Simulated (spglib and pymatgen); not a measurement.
## BaTaS$_{3}$ in P6₃/mmc

Space group P6₃/mmc (No. 194); a = b = 6.9458 Å, c = 5.7067 Å, α = β = 90.00°, γ = 120.00°

| atom | site | symmetry | x | y | z |
|---|---|---|---|---|---|
| Ba | 2d | -6m2 | 0.6667 | 0.3333 | 0.2500 |
| Ta | 2a | -3m. | 0.0000 | 0.0000 | 0.0000 |
| S | 6h | mm2 | 0.1691 | 0.3383 | 0.2500 |

Q: What layers does a cut along (100) meet, and what is the surface unit cell?

A: Surface mesh 5.707 Å × 6.946 Å, angle 90.0°, area 39.64 Å². The stacking repeats (up to a lateral shift) every 6.015 Å. Layers (atoms within 0.1 Å grouped), per mesh:

```csv
layer,height (Å),atoms,gap to next (Å)
1,0.01,S Ba,1.00
2,1.02,S2,1.02
3,2.03,Ta2,1.02
4,3.05,S2,1.00
5,4.05,Ba S,1.98
```

Coordinates from mp-4001 of the Materials Project (computed, not measured). By spglib and pymatgen, symprec 0.01 Å.
